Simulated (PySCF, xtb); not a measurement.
2-methylbut-3-en-2-yl 2-methylprop-2-enoate (C9H14O2), SMILES C=CC(C)(C)OC(=O)C(=C)C.

GFN2-xTB run with xtb at its own geometry gives an orbital gap of 3.62 eV and a dipole moment of 2.16 D.

Geometry optimised at PBE0-D3(BJ)/def2-SVP. One conformer was computed; it need not be the lowest.

What does PBE0/def2-SVP run with PySCF give? (An estimate is asked for; the answer gives what the named calculation found.)

gap 6.29 eV (levels -7.27 and -0.98 eV), dipole 1.69 D.
